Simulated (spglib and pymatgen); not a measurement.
# W₂SeS₃: one structure

```
CELL_PARAMETERS angstrom
      3.21514     0.00000     0.00000
     -1.60757     2.78439     0.00000
      0.00000     0.00000    35.20713
ATOMIC_POSITIONS crystal
  W  0.66667 0.33333 0.09380
  W  0.66667 0.33333 0.46980
  W  0.00000 0.00000 0.28000
  W  0.00000 0.00000 0.65930
  Se 0.00000 0.00000 0.42150
  Se 0.00000 0.00000 0.51810
  S  0.66667 0.33333 0.32400
  S  0.66667 0.33333 0.70330
  S  0.00000 0.00000 0.04980
  S  0.00000 0.00000 0.13780
  S  0.66667 0.33333 0.23600
  S  0.66667 0.33333 0.61530
```

**Question.** Give the reciprocal lattice vectors (with 2π) and the volume of the Brillouin zone.

**Answer.** rows in 1/Å:
```
1.9542  1.1283  0.0000
0.0000  2.2566  0.0000
0.0000  0.0000  0.1785
```

Zone volume 0.7870 Å⁻³.

**Question.** How many irreducible k-points remain of a Γ-centred 16×16×1 mesh, with time reversal?

**Answer.** 30 of 256.

The structure is the DFT-relaxed one (GGA, GGA+U or r2SCAN) of Materials Project entry mp-1028558. Worked out with spglib and pymatgen to 0.01 Å.
